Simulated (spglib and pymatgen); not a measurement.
**Eu(CuSb)₂ in P4/nmm**

Space group P4/nmm, origin choice 1 (No. 129); a = 4.5324 Å, b = 4.5324 Å, c = 10.6408 Å, α = 90.00°, β = 90.00°, γ = 90.00°

```json
[
 {"atom": "Eu", "site": "2c", "symmetry": "4mm", "x": "0.5000", "y": "0.0000", "z": "0.2371"},
 {"atom": "Cu", "site": "2a", "symmetry": "-4m2", "x": "0.0000", "y": "0.0000", "z": "0.0000"},
 {"atom": "Cu", "site": "2c", "symmetry": "4mm", "x": "0.0000", "y": "0.5000", "z": "0.3673"},
 {"atom": "Sb", "site": "2b", "symmetry": "-4m2", "x": "0.5000", "y": "0.5000", "z": "0.5000"},
 {"atom": "Sb", "site": "2c", "symmetry": "4mm", "x": "0.0000", "y": "0.5000", "z": "0.1297"}
]
```

Question: Expand the sites to the full conventional cell.

Answer: 10 atoms, in fractional coordinates:

```csv
atom,x,y,z
Eu,0.0000,0.5000,0.7629
Eu,0.5000,0.0000,0.2371
Cu,0.0000,0.0000,0.0000
Cu,0.5000,0.5000,0.0000
Cu,0.0000,0.5000,0.3673
Cu,0.5000,0.0000,0.6327
Sb,0.0000,0.0000,0.5000
Sb,0.5000,0.5000,0.5000
Sb,0.0000,0.5000,0.1297
Sb,0.5000,0.0000,0.8703
```

Coordinates from mp-505769 of the Materials Project (computed, not measured). By spglib and pymatgen, symprec 0.01 Å.
